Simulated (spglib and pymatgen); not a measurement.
Cu3SbS4: a form to analyse

A powder of Cu3SbS4 is tetragonal.

Simulated powder pattern, Co Kα, λ = 1.79026 Å (kinematic, ideal powder, no thermal factors, no anomalous dispersion; the 18 strongest lines at most, above 1 %, up to 2θ = 90°):

```csv
2θ (°),I/Imax (%)
19.19,1.2
21.50,4.7
27.29,1.8
33.58,100
34.99,2.5
38.96,5.2
38.98,10
43.80,1.5
44.95,2.5
56.29,37
56.31,19
67.15,13
67.19,26
70.59,4.0
83.65,2.9
83.72,5.9
```

Problem. Assign Miller indices and find the cell.

Solution. Centring I, a = 5.365 Å, b = 5.365 Å, c = 10.738 Å, α = 90.00°, β = 90.00°, γ = 90.00°. Lines: 19.19° (002), 21.50° (101), 27.29° (110), 33.58° (112), 34.99° (103), 38.96° (004), 38.98° (200), 43.80° (202), 44.95° (211), 56.29° (204), 56.31° (220), 67.15° (116), 67.19° (312), 70.59° (224), 83.65° (008), 83.72° (400). The structure behind the pattern has space group I-42m (No. 121); the lines alone need not fix it.

Coordinates from mp-5702 of the Materials Project (computed, not measured). Worked out with spglib and pymatgen to 0.01 Å.
